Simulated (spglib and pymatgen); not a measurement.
The cell below is in an arbitrary setting: basis, origin, orientation and order of atoms are not standard.

```
EuVO4
1.0
    2.87083    -5.56109    -2.50981
   -3.23156    -2.79466    -5.21665
   -1.11937     3.41081    -3.63635
Eu O V
2 8 2
Direct
  0.87569   0.70642   0.85211
  0.62569   0.45642   0.35211
  0.59702   0.14733   0.24135
  0.31660   0.42775   0.46287
  0.45584   0.78851   0.46093
  0.18478   0.73509   0.74135
  0.54360   0.87627   0.96093
  0.95778   0.28657   0.24329
  0.04554   0.37433   0.74329
  0.90436   0.01551   0.96287
  0.12569   0.95642   0.35211
  0.37569   0.20642   0.85211
```

Problem. Determine the space group and list the independent atoms.

Solution. Tetragonal, point group 4/m, Pearson symbol tI24; the primitive cell holds 12 atoms. Sites, in one of the equivalent choices of origin:

Space group I4₁/a, origin choice 1 (No. 88); a = b = 5.110 Å, c = 11.386 Å, α = β = γ = 90.00°

| atom | site | symmetry | x | y | z |
|---|---|---|---|---|---|
| Eu | 4a | -4.. | 0.0000 | 0.0000 | 0.0000 |
| V | 4b | -4.. | 0.0000 | 0.0000 | 0.5000 |
| O | 16f | 1 | 0.2510 | 0.3598 | 0.0811 |

Structure: Materials Project mp-1095395, relaxed with DFT. (spglib and pymatgen; tolerance 0.01 Å.)
